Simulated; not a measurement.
NaH, closed-shell singlet (the spin of the measured ground state), most abundant isotopes (1.0078 and 22.9898 u). Constants from fifth-degree fits in 1/R to seven points on the lowest solution found; no spin–orbit coupling, no relativity up to Kr; ω_e x_e and α_e move by some per cent with the fit.

Correlated levels freeze the inner cores; with def2 sets outer-core shells near the valence are correlated too.

Run with an electronic-structure code (Gaussian basis) for Hartree–Fock, density functionals and correlated methods. Values without a source in brackets are computed.

```csv
level,r_e (Å),ω_e (cm⁻¹),ω_e x_e (cm⁻¹),α_e (cm⁻¹)
PBE/def2-TZVPP,1.8927,1143.2,18.7,0.135
CCSD(T)/def2-QZVPP,1.8833,1208.5,26.0,0.131
```

### Question
Predict ω_e, ω_e x_e, B_e and the fall in zero-point energy on putting deuterium (2.014102 u) for H, at CCSD(T)/def2-QZVPP.

### Answer

The curve stays; ρ = √(μ_H/μ_D) = √(0.96550/1.85186) = 0.72206. ω_e scales with ρ: 873 cm⁻¹; ω_e x_e and B_e with ρ²: 13.5 and 2.567 cm⁻¹. The zero-point energy falls by 165 cm⁻¹, by which D₀ of the deuteride is larger.

The program is a first-principles code.
